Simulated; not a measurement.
Trial structure: [C2H6ClGe]+, multiplicity 3.

```xyz
10

C     -1.7452    -0.4993     0.0226
Ge    -0.0682     0.5467    -0.0454
C      1.8215    -0.0517     0.0373
Cl    -0.3560     2.6135    -0.2468
H     -2.1122    -0.4710     1.0764
H     -1.5584    -1.5651    -0.2580
H     -2.5132    -0.1123    -0.6243
H      2.3737     0.4663    -0.8145
H      2.2617     0.2026     0.9368
H      1.8964    -1.1297    -0.0841
```
Charge +1, spin multiplicity 3.

### Question
Describe the outcome of relaxing it with PBE0/def2-TZVP, unrestricted as run.

### Answer
After 27 energy evaluations the energy has fallen by 40.9 kcal/mol and the intended bonds are there. The end point (C1): minimum.

Final geometry:
Bond lengths (Å): C1–Ge2 2.187, C1–H5 1.087, C1–H6 1.086, C1–H7 1.091, Ge2–C3 2.075, Ge2–Cl4 2.108, C3–H8 1.093, C3–H9 1.088, C3–H10 1.087; angles (°): Ge2–C1–H5 104.1, Ge2–C1–H6 103.8, Ge2–C1–H7 95.6, H5–C1–H6 116.7, H5–C1–H7 116.0, H6–C1–H7 116.3, C1–Ge2–C3 93.1, C1–Ge2–Cl4 103.0, C3–Ge2–Cl4 109.6, Ge2–C3–H8 98.8, Ge2–C3–H9 105.8, Ge2–C3–H10 107.2, H8–C3–H9 114.1, H8–C3–H10 114.0, H9–C3–H10 115.0.

At this level the state lies 63.7 kcal/mol above the end found at multiplicity 1. At the end point <S²> = 2.01. Bonds are judged by distance (1.2 times the sum of covalent radii, 1.32 for bridging hydrogen, 1.5 where pieces are held stiffly; atoms across a flat four-ring of two O, N, S or halogen bridges, and doubly bridged s-block atoms, are not joined).
